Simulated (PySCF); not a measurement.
Gas-phase reaction: 4 BCl + 3 H2 → 2 BHCl2 + 2 BH2

Method: PySCF energies plus ideal-gas RRHO corrections (1 bar). S°(298 K) at PBE0/def2-TZVP differs from the NASA 1993 table for BH2 (+14 J/mol/K); whether the harmonic model or the table's entry is off was not settled. † marks an energy on the PBE0/def2-TZVP geometry and frequencies; other levels use their own. MP2 and CCSD(T) freeze the core. Open shells (unrestricted): BH2 (multiplicity 2); the rest are closed-shell singlets. B3LYP is the form with VWN-RPA correlation. MP2 isn't extrapolated to the basis-set limit; its ΔH°(298 K) is -684.8 kJ in def2-SVP and -654.8 kJ in def2-TZVPP. CCSD(T) isn't extrapolated to the basis-set limit; its ΔH°(298 K) is -575.8 kJ in def2-SVP and -558.7 kJ in def2-TZVPP. The harmonic model lacks anharmonicity and excited electronic states, which grow with temperature; levels with a mode under 35 cm⁻¹ are left out.

```tsv
level	ΔE electronic, kJ	ΔH°(298 K), kJ	ΔS°(298 K), J/K	ΔG°(2000 K), kJ
B3LYP/def2-TZVP†	-666	-630	-320	46
BLYP/def2-TZVP†	-612	-575	-320	101
CCSD(T)/def2-SVP†	-612	-576	-320	100
CCSD(T)/def2-TZVPP†	-595	-559	-320	118
MP2/def2-TZVPP†	-691	-655	-320	21
PBE/def2-SVP	-715	-680	-320	-6
PBE/def2-TZVP†	-677	-641	-320	36
PBE0/def2-SVP†	-768	-732	-320	-56
r2SCAN/def2-TZVP†	-731	-695	-320	-19
ωB97X-V/def2-TZVP†	-685	-649	-320	27
```
ΔH° is lowest at PBE0/def2-SVP† and highest at CCSD(T)/def2-TZVPP†. No reference value is set beside these.
